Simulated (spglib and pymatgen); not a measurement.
KY(NbCl3)6 structure problem

Space group R3, hexagonal axes (No. 146); a = b = 9.427 Å, c = 25.827 Å, α = β = 90.00°, γ = 120.00°

```tsv
atom	site	symmetry	x	y	z
K	3a	3.	0.0000	0.0000	0.7780
Y	3a	3.	0.0000	0.0000	0.5015
Nb	9b	1	0.1553	0.1960	0.0461
Nb	9b	1	0.5107	0.1377	0.2871
Cl	9b	1	0.2513	0.0578	0.3325
Cl	9b	1	0.4161	0.2762	0.0007
Cl	9b	1	0.0853	0.6345	0.1071
Cl	9b	1	0.1165	0.4210	0.2261
Cl	9b	1	0.2309	0.0476	0.1093
Cl	9b	1	0.4356	0.2863	0.2239
```

Primitive lattice vectors (Å):
```
 4.7134   2.7213   8.6089
-4.7134   2.7213   8.6089
 0.0000  -5.4426   8.6089
```

Q: Compute the reciprocal basis b1, b2, b3 (a_i·b_j = 2π δ_ij).

A: rows in 1/Å:
```
 0.6665   0.3848   0.2433
-0.6665   0.3848   0.2433
 0.0000  -0.7696   0.2433
```

Zone volume 0.3744 Å⁻³.

Q: How many irreducible k-points remain of a Γ-centred 5×5×5 mesh, with time reversal?

A: 23 of 125.

Q: Which high-symmetry points and path would a band plot use?

A: One answer among several that fit: the path of Hinuma et al. (seekpath, lattice type hR1): Γ–T, T–H_2, H_0–L, L–Γ, Γ–S_0, S_2–F, F–Γ.

```csv
point,k1,k2,k3
Γ,0.0000,0.0000,0.0000
T,0.5000,0.5000,0.5000
H_2,0.7667,0.2333,0.5000
H_0,0.5000,-0.2333,0.2333
L,0.5000,0.0000,0.0000
S_0,0.3666,-0.3666,0.0000
S_2,0.6334,0.0000,0.3666
F,0.5000,0.0000,0.5000
```

The structure is the DFT-relaxed one (GGA, GGA+U or r2SCAN) of Materials Project entry mp-1223315. Worked out with spglib and pymatgen to 0.01 Å.
